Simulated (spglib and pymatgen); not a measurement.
Lu2Si5Ru3: tetragonal, a = 10.6248 Å, b = 10.6248 Å, c = 5.5160 Å, α = 90.00°, β = 90.00°, γ = 90.00°.

Problem. Compute d for (3 -1 -1) and (-2 2 1) and their interplanar angle.

Solution. d(3 -1 -1) = 2.869 Å, d(-2 2 1) = 3.105 Å, angle between normals 157.5°; both lie in the zone [1 -1 4].

Problem. Compute d for (021) and (3 -2 2) and their interplanar angle.

Solution. d(021) = 3.826 Å, d(3 -2 2) = 2.014 Å, angle between normals 76.5°; both lie in the zone [2 1 -2].

Problem. Compute d for (021) and (-1 -2 3) and their interplanar angle.

Solution. d(021) = 3.826 Å, d(-1 -2 3) = 1.715 Å, angle between normals 65.5°; both lie in the zone [8 -1 2].

Coordinates from mp-669402 of the Materials Project (computed, not measured). Worked out with spglib and pymatgen to 0.01 Å.
